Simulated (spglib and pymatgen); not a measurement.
```yaml
crystal:
  lattice:
    - [0.00000, 5.52649, 5.52649]
    - [5.52649, 0.00000, 5.52649]
    - [5.52649, 5.52649, 0.00000]
  atoms:
    - { symbol: Cs, position: [0.75000, 0.75000, 0.75000] }
    - { symbol: Cs, position: [0.25000, 0.25000, 0.25000] }
    - { symbol: Ce, position: [0.50000, 0.50000, 0.50000] }
    - { symbol: Ag, position: [0.00000, 0.00000, 0.00000] }
    - { symbol: Cl, position: [0.74898, 0.25102, 0.25102] }
    - { symbol: Cl, position: [0.25102, 0.74898, 0.74898] }
    - { symbol: Cl, position: [0.25102, 0.74898, 0.25102] }
    - { symbol: Cl, position: [0.74898, 0.25102, 0.74898] }
    - { symbol: Cl, position: [0.25102, 0.25102, 0.74898] }
    - { symbol: Cl, position: [0.74898, 0.74898, 0.25102] }
```

Question: Give it as an XYZ file.

Answer: 
```xyz
10
Lattice="0.0000 5.5265 5.5265 5.5265 0.0000 5.5265 5.5265 5.5265 0.0000" Properties=species:S:1:pos:R:3 pbc="T T T"
Cs     8.2897     8.2897     8.2897
Cs     2.7632     2.7632     2.7632
Ce     5.5265     5.5265     5.5265
Ag     0.0000     0.0000     0.0000
Cl     2.7745     5.5265     5.5265
Cl     8.2785     5.5265     5.5265
Cl     5.5265     2.7745     5.5265
Cl     5.5265     8.2785     5.5265
Cl     5.5265     5.5265     2.7745
Cl     5.5265     5.5265     8.2785
```

The structure is the DFT-relaxed one (GGA, GGA+U or r2SCAN) of Materials Project entry mp-1113570. Analysis: spglib and pymatgen, 0.01 Å.
